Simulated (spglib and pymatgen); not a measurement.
Space group I-43d (No. 220); a = b = c = 9.922 Å, α = β = γ = 90.00°

```tsv
atom	site	symmetry	x	y	z
La	16c	.3.	0.0704	0.0704	0.0704
Bi	12a	-4..	0.0000	0.2500	0.3750
```

All La atoms are moved by 0.15 Å along [010], the rest is kept.

Task: Give the symmetry of the changed crystal and its independent sites.

Result: Orthorhombic, point group mm2 (order 4, from 24), Pearson symbol oF56. Geometry alone; nothing is said of energy. Sites in one of the equivalent settings:

Space group Fdd2 (No. 43); a = b = 14.0321 Å, c = 9.9222 Å, α = β = γ = 90.00°

```tsv
atom	site	symmetry	x	y	z
La	16b	1	0.1250	0.1954	0.3355
La	16b	1	0.0546	0.1250	0.6947
Bi	8a	..2	0.0000	0.0000	0.3750
Bi	16b	1	0.0625	0.1875	0.0000
```

Coordinates from mp-23187 of the Materials Project (computed, not measured). (spglib and pymatgen; tolerance 0.01 Å.)
